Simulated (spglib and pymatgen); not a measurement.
Space group R3m, hexagonal axes (No. 160); a = b = 3.926 Å, c = 37.889 Å, α = β = 90.00°, γ = 120.00°

```json
[
 {"atom": "Zn", "site": "3a", "symmetry": "3m", "x": "0.0000", "y": "0.0000", "z": "0.3920"},
 {"atom": "In", "site": "3a", "symmetry": "3m", "x": "0.0000", "y": "0.0000", "z": "0.1627"},
 {"atom": "In", "site": "3a", "symmetry": "3m", "x": "0.0000", "y": "0.0000", "z": "0.9352"},
 {"atom": "S", "site": "3a", "symmetry": "3m", "x": "0.0000", "y": "0.0000", "z": "0.0452"},
 {"atom": "S", "site": "3a", "symmetry": "3m", "x": "0.0000", "y": "0.0000", "z": "0.2970"},
 {"atom": "S", "site": "3a", "symmetry": "3m", "x": "0.0000", "y": "0.0000", "z": "0.4630"},
 {"atom": "S", "site": "3a", "symmetry": "3m", "x": "0.0000", "y": "0.0000", "z": "0.8702"}
]
```

Question: List all atoms of the conventional cell.

Answer: 21 atoms, in fractional coordinates:

```tsv
atom	x	y	z
Zn	0.0000	0.0000	0.3920
Zn	0.3333	0.6667	0.0587
Zn	0.6667	0.3333	0.7253
In	0.0000	0.0000	0.1627
In	0.3333	0.6667	0.8294
In	0.6667	0.3333	0.4960
In	0.0000	0.0000	0.9352
In	0.3333	0.6667	0.6019
In	0.6667	0.3333	0.2685
S	0.0000	0.0000	0.0452
S	0.3333	0.6667	0.7119
S	0.6667	0.3333	0.3785
S	0.0000	0.0000	0.2970
S	0.3333	0.6667	0.9637
S	0.6667	0.3333	0.6303
S	0.0000	0.0000	0.4630
S	0.3333	0.6667	0.1297
S	0.6667	0.3333	0.7963
S	0.0000	0.0000	0.8702
S	0.3333	0.6667	0.5369
S	0.6667	0.3333	0.2035
```

The structure is the DFT-relaxed one (GGA, GGA+U or r2SCAN) of Materials Project entry mp-541937. Worked out with spglib and pymatgen to 0.01 Å.
